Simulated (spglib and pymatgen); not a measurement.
## CdSnAs2 structure problem

Given:

```yaml
crystal:
  lattice:
    - [-3.07305, 3.07305, 6.02116]
    - [3.07305, -3.07305, 6.02116]
    - [3.07305, 3.07305, -6.02116]
  atoms:
    - { symbol: Cd, position: [0.00000, 0.00000, 0.00000] }
    - { symbol: Cd, position: [0.75000, 0.25000, 0.50000] }
    - { symbol: Sn, position: [0.25000, 0.75000, 0.50000] }
    - { symbol: Sn, position: [0.50000, 0.50000, 0.00000] }
    - { symbol: As, position: [0.62036, 0.62500, 0.49536] }
    - { symbol: As, position: [0.37500, 0.87036, 0.99536] }
    - { symbol: As, position: [0.12964, 0.12500, 0.50464] }
    - { symbol: As, position: [0.87500, 0.37964, 0.00464] }
```

Q: What is the symmetry of this crystal? Give space group, standard cell and sites.

A: Tetragonal, point group -42m, Pearson symbol tI16, chalcopyrite structure; the primitive cell holds 8 atoms. Sites, in one of the equivalent choices of origin:

Space group I-42d (No. 122); a = b = 6.1461 Å, c = 12.0423 Å, α = β = γ = 90.00°

| atom | site | symmetry | x | y | z |
|---|---|---|---|---|---|
| Cd | 4a | -4.. | 0.0000 | 0.0000 | 0.0000 |
| Sn | 4b | -4.. | 0.0000 | 0.0000 | 0.5000 |
| As | 8d | .2. | 0.2500 | 0.2454 | 0.3750 |

Structure: Materials Project mp-3829, relaxed with DFT. By spglib and pymatgen, symprec 0.01 Å.
